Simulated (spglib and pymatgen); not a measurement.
LiHoGe: one structure

```cif
data_Ge3Ho3Li3
_chemical_formula_sum 'Li3 Ho3 Ge3'
_space_group_name_H-M_alt 'P-62m'
_space_group_IT_number 189
_space_group_name_Hall 'P -6 -2'
_cell_length_a 7.00699
_cell_length_b 7.00699
_cell_length_c 4.21209
_cell_angle_alpha 90.000
_cell_angle_beta 90.000
_cell_angle_gamma 120.000
loop_
_atom_site_label
_atom_site_type_symbol
_atom_site_symmetry_multiplicity
_atom_site_Wyckoff_symbol
_atom_site_fract_x
_atom_site_fract_y
_atom_site_fract_z
_atom_site_occupancy
Li1 Li 3 g 0.76730 0.76730 0.50000 1
Ho1 Ho 3 f 0.00000 0.57630 0.00000 1
Ge1 Ge 2 d 0.33333 0.66667 0.50000 1
Ge2 Ge 1 a 0.00000 0.00000 0.00000 1
```

**Question.** Compute the powder pattern for neutron radiation (λ = 1.5401 Å).

**Answer.** Simulated powder pattern, neutron, λ = 1.5401 Å (kinematic, ideal powder, no thermal factors, coherent scattering alone; the 30 strongest lines at most, above 1 %, up to 2θ = 90°):

```json
[
 {"2θ (°)": "14.58", "I/Imax (%)": "21", "hkl": "(1 0 -1 0)"},
 {"2θ (°)": "21.07", "I/Imax (%)": "22", "hkl": "(0001)"},
 {"2θ (°)": "25.39", "I/Imax (%)": "55", "hkl": "(1 1 -2 0)"},
 {"2θ (°)": "25.72", "I/Imax (%)": "30", "hkl": "(1 0 -1 1)"},
 {"2θ (°)": "29.40", "I/Imax (%)": "27", "hkl": "(2 0 -2 0)"},
 {"2θ (°)": "33.22", "I/Imax (%)": "57", "hkl": "(1 1 -2 1)"},
 {"2θ (°)": "36.45", "I/Imax (%)": "100", "hkl": "(2 0 -2 1)"},
 {"2θ (°)": "42.89", "I/Imax (%)": "23", "hkl": "(0002)"},
 {"2θ (°)": "44.75", "I/Imax (%)": "30", "hkl": "(3 0 -3 0)"},
 {"2θ (°)": "44.95", "I/Imax (%)": "45", "hkl": "(2 1 -3 1)"},
 {"2θ (°)": "50.51", "I/Imax (%)": "32", "hkl": "(1 1 -2 2)"},
 {"2θ (°)": "52.16", "I/Imax (%)": "29", "hkl": "(2 2 -4 0)"},
 {"2θ (°)": "52.86", "I/Imax (%)": "19", "hkl": "(2 0 -2 2)"},
 {"2θ (°)": "54.46", "I/Imax (%)": "27", "hkl": "(3 1 -4 0)"},
 {"2θ (°)": "59.04", "I/Imax (%)": "33", "hkl": "(3 1 -4 1)"},
 {"2θ (°)": "63.72", "I/Imax (%)": "34", "hkl": "(3 0 -3 2)"},
 {"2θ (°)": "65.30", "I/Imax (%)": "22", "hkl": "(4 0 -4 1)"},
 {"2θ (°)": "69.75", "I/Imax (%)": "38", "hkl": "(2 2 -4 2)"},
 {"2θ (°)": "71.12", "I/Imax (%)": "14", "hkl": "(4 1 -5 0)"},
 {"2θ (°)": "71.26", "I/Imax (%)": "40", "hkl": "(3 2 -5 1)"},
 {"2θ (°)": "71.70", "I/Imax (%)": "37", "hkl": "(3 1 -4 2)"},
 {"2θ (°)": "72.44", "I/Imax (%)": "16", "hkl": "(1 1 -2 3)"},
 {"2θ (°)": "74.36", "I/Imax (%)": "32", "hkl": "(2 0 -2 3)"},
 {"2θ (°)": "75.12", "I/Imax (%)": "10", "hkl": "(4 1 -5 1)"},
 {"2θ (°)": "80.04", "I/Imax (%)": "19", "hkl": "(2 1 -3 3)"},
 {"2θ (°)": "82.65", "I/Imax (%)": "45", "hkl": "(5 0 -5 1)"},
 {"2θ (°)": "83.07", "I/Imax (%)": "9.5", "hkl": "(3 2 -5 2)"},
 {"2θ (°)": "86.35", "I/Imax (%)": "26", "hkl": "(3 3 -6 1)"},
 {"2θ (°)": "86.77", "I/Imax (%)": "22", "hkl": "(4 1 -5 2)"},
 {"2θ (°)": "88.20", "I/Imax (%)": "9.9", "hkl": "(4 2 -6 1)"}
]
```

Structure: Materials Project mp-15820, relaxed with DFT. By spglib and pymatgen, symprec 0.01 Å.
